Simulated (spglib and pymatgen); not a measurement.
The cell below is in an arbitrary setting: basis, origin, orientation and order of atoms are not standard.

```cif
data_Cl8Er2Na2
_chemical_formula_sum 'Cl8 Er2 Na2'
_space_group_name_H-M_alt 'P 1'
_space_group_IT_number 1
_cell_length_a 9.39324
_cell_length_b 10.14805
_cell_length_c 12.08344
_cell_angle_alpha 95.116
_cell_angle_beta 141.020
_cell_angle_gamma 119.433
loop_
_space_group_symop_operation_xyz
  'x, y, z'
loop_
_atom_site_label
_atom_site_type_symbol
_atom_site_fract_x
_atom_site_fract_y
_atom_site_fract_z
_atom_site_occupancy
Cl1 Cl 0.69460 0.44806 0.66703 1
Cl2 Cl 0.14574 0.44561 0.14715 1
Cl3 Cl 0.94786 0.94806 0.92029 1
Cl4 Cl 0.36330 0.62600 0.84497 1
Cl5 Cl 0.43386 0.94561 0.43527 1
Cl6 Cl 0.61656 0.12600 0.09823 1
Cl7 Cl 0.16542 0.12845 0.61811 1
Cl8 Cl 0.87730 0.62845 0.32999 1
Er1 Er 0.24939 0.03703 0.47644 1
Er2 Er 0.06177 0.53703 0.28882 1
Na1 Na 0.55006 0.03703 0.27711 1
Na2 Na 0.76110 0.53703 0.48815 1
```

Problem. What is the symmetry of this crystal? Give space group, standard cell and sites.

Solution. Monoclinic, point group 2/m, Pearson symbol mP12; the primitive cell holds 12 atoms. Sites, in one of the equivalent choices of origin:

Space group P2/c (No. 13); a = 6.305 Å, b = 7.601 Å, c = 6.724 Å, α = γ = 90.00°, β = 92.21°

```json
[
 {"atom": "Na", "site": "2f", "symmetry": "2", "x": "0.5000", "y": "0.6445", "z": "0.2500"},
 {"atom": "Er", "site": "2e", "symmetry": "2", "x": "0.0000", "y": "0.1562", "z": "0.2500"},
 {"atom": "Cl", "site": "4g", "symmetry": "1", "x": "0.2546", "y": "0.3766", "z": "0.4064"},
 {"atom": "Cl", "site": "4g", "symmetry": "1", "x": "0.2256", "y": "0.1059", "z": "0.9329"}
]
```

Structure: Materials Project mp-29083, relaxed with DFT. By spglib and pymatgen, symprec 0.01 Å.
